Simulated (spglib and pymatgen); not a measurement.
```cif
data_Ru4Sm12
_chemical_formula_sum 'Sm12 Ru4'
_space_group_name_H-M_alt 'Pnma'
_space_group_IT_number 62
_space_group_name_Hall '-P 2ac 2n'
_cell_length_a 7.34157
_cell_length_b 9.50506
_cell_length_c 6.45971
_cell_angle_alpha 90.000
_cell_angle_beta 90.000
_cell_angle_gamma 90.000
loop_
_atom_site_label
_atom_site_type_symbol
_atom_site_symmetry_multiplicity
_atom_site_Wyckoff_symbol
_atom_site_fract_x
_atom_site_fract_y
_atom_site_fract_z
_atom_site_occupancy
Sm1 Sm 8 d 0.17516 0.56738 0.17296 1
Sm2 Sm 4 c 0.45478 0.25000 0.13906 1
Ru1 Ru 4 c 0.11218 0.25000 0.96001 1
```

Problem. List the strongest reflections for Cu Kα radiation (λ = 1.54184 Å).

Solution. Simulated powder pattern, Cu Kα, λ = 1.54184 Å (kinematic, ideal powder, no thermal factors, no anomalous dispersion; the 30 strongest lines at most, above 1 %, up to 2θ = 90°):

| 2θ (°) | d (Å) | I/Imax (%) | hkl |
|---|---|---|---|
| 27.96 | 3.191 | 18 | (201) |
| 29.52 | 3.025 | 49 | (211) |
| 30.23 | 2.956 | 49 | (102) |
| 30.78 | 2.905 | 61 | (220) |
| 31.45 | 2.845 | 100 | (031) |
| 31.70 | 2.823 | 85 | (112) |
| 33.55 | 2.671 | 23 | (022) |
| 33.79 | 2.652 | 63 | (131) |
| 33.83 | 2.650 | 74 | (221) |
| 35.77 | 2.510 | 23 | (122) |
| 37.50 | 2.398 | 34 | (230) |
| 37.86 | 2.376 | 12 | (040) |
| 38.31 | 2.350 | 26 | (212) |
| 39.37 | 2.288 | 30 | (301) |
| 40.55 | 2.225 | 24 | (311) |
| 48.01 | 1.895 | 39 | (123) |
| 51.78 | 1.766 | 28 | (401) |
| 52.90 | 1.731 | 23 | (133) |
| 55.31 | 1.661 | 32 | (332) |
| 56.33 | 1.633 | 17 | (251) |
| 56.96 | 1.617 | 18 | (303) |
| 57.65 | 1.599 | 23 | (152) |
| 58.08 | 1.588 | 21 | (430) |
| 58.24 | 1.584 | 18 | (060) |
| 58.52 | 1.577 | 15 | (104) |
| 62.03 | 1.496 | 12 | (252) |
| 73.61 | 1.287 | 11 | (522) |
| 76.86 | 1.240 | 15 | (334) |
| 80.24 | 1.196 | 12 | (035) |
| 81.66 | 1.179 | 11 | (461) |

Structure: Materials Project mp-1188125, relaxed with DFT. By spglib and pymatgen, symprec 0.01 Å.
